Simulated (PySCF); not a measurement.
Vertical excitations of a molecule CH₇FN₂Si₂ from TDDFT-PBE/def2-SVPD run with PySCF, as energy in eV (oscillator strength): 4.59 (0.007), 4.91 (0.013), 5.32 (0.012), 5.50 (0.022), 5.69 (0.030), 5.76 (0.015), 5.88 (0.015), 5.99 (0.027), 6.19 (0.014), 6.23 (0.082). Lowest triplet (TDA): 4.12 eV. Coordinates come from a B3LYP-D3(BJ)/def2-SVP optimisation. Other conformers were not sampled.

Q: Which structure fits?
(A) N[SiH2]/C=N/[SiH2]F
(B) N[Si@H](F)/N=C\[SiH3]
(C) C[Si@H]1N[Si@@H](F)N1
(D) N[Si@H]1NC[Si@H]1F

A: D, N[Si@H]1NC[Si@H]1F
